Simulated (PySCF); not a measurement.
Gas-phase reaction: 3 H₃SiN(CH₃)₂ + 3 CH₃SiH₂ → N + 3 C₃H₈ + 2 trisilylamine

Computed with PySCF and rigid-rotor harmonic-oscillator thermochemistry at 1 bar. † marks an energy on the PBE0/def2-TZVP geometry and frequencies; other levels use their own. MP2 freezes the core. 6-31G* has spherical d functions here. Open shells (unrestricted): CH₃SiH₂ (multiplicity 2), N (multiplicity 4); the rest are closed-shell singlets. B3LYP is the form with VWN-RPA correlation. CH₃SiH₂: computed as isolated molecules; such fragments, hydroxides, amides, oligomers or adducts are transient or little studied in the gas. MP2 isn't extrapolated to the basis-set limit; its ΔH°(298 K) is -366.9 kJ in def2-SVP and -370.5 kJ in def2-TZVPP. The harmonic model lacks anharmonicity and excited electronic states, which grow with temperature; levels with a mode under 35 cm⁻¹ are left out. Internal rotation in H₃SiN(CH₃)₂, CH₃SiH₂, C₃H₈, trisilylamine is treated as a harmonic vibration of one conformer, which makes the entropy rough.

| level | ΔE electronic, kJ | ΔH°(298 K), kJ | ΔS°(298 K), J/K | ΔG°(2000 K), kJ |
|---|---|---|---|---|
| B3LYP/6-31G* | -273 | -276 | -87 | -119 |
| B3LYP/def2-TZVP† | -297 | -301 | -95 | -126 |
| HF/6-31G* | -515 | -521 | -109 | -320 |
| MP2/def2-TZVPP† | -367 | -371 | -95 | -196 |
| PBE0/def2-SVP† | -248 | -251 | -95 | -77 |
| PBE0/def2-TZVP | -282 | -285 | -95 | -111 |
| ωB97M-V/def2-TZVP† | -352 | -356 | -95 | -181 |
ΔH° is lowest at HF/6-31G* and highest at PBE0/def2-SVP†. No reference value is set beside these.
